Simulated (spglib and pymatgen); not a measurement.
## TiBr4: a form to analyse

Data:

```
CELL_PARAMETERS angstrom
     10.44417     0.00000     0.00000
      0.00000     7.00646     0.00000
     -2.13589     0.00000    10.25099
ATOMIC_POSITIONS crystal
  Ti 0.75060 0.57438 0.63302
  Ti 0.24940 0.42562 0.36698
  Ti 0.24940 0.07438 0.86698
  Ti 0.75060 0.92562 0.13302
  Br 0.92952 0.57392 0.80647
  Br 0.07048 0.42608 0.19353
  Br 0.07048 0.07392 0.69353
  Br 0.92952 0.92608 0.30647
  Br 0.69011 0.88767 0.57641
  Br 0.30989 0.11233 0.42359
  Br 0.30989 0.38767 0.92359
  Br 0.69011 0.61233 0.07641
  Br 0.57837 0.41433 0.69593
  Br 0.42163 0.58567 0.30407
  Br 0.42163 0.91433 0.80407
  Br 0.57837 0.08567 0.19593
  Br 0.80779 0.41789 0.45707
  Br 0.19221 0.58211 0.54293
  Br 0.19221 0.91789 0.04293
  Br 0.80779 0.08211 0.95707
```

### Question
Find the space group, the conventional cell and the occupied Wyckoff positions.

### Answer
Monoclinic, point group 2/m, Pearson symbol mP20; the primitive cell holds 20 atoms. Sites, in one of the equivalent choices of origin:

Space group P2₁/c (No. 14); a = 10.4442 Å, b = 7.0065 Å, c = 10.4711 Å, α = γ = 90.00°, β = 101.77°

```
atom  site  symmetry       x       y       z
----  ----  --------  ------  ------  ------
Ti      4e         1  0.2494  0.4256  0.3670
Br      4e         1  0.0705  0.4261  0.1935
Br      4e         1  0.3099  0.1123  0.4236
Br      4e         1  0.5784  0.0857  0.1959
Br      4e         1  0.1922  0.9179  0.0429
```

The structure is the DFT-relaxed one (GGA, GGA+U or r2SCAN) of Materials Project entry mp-27634. (spglib and pymatgen; tolerance 0.01 Å.)
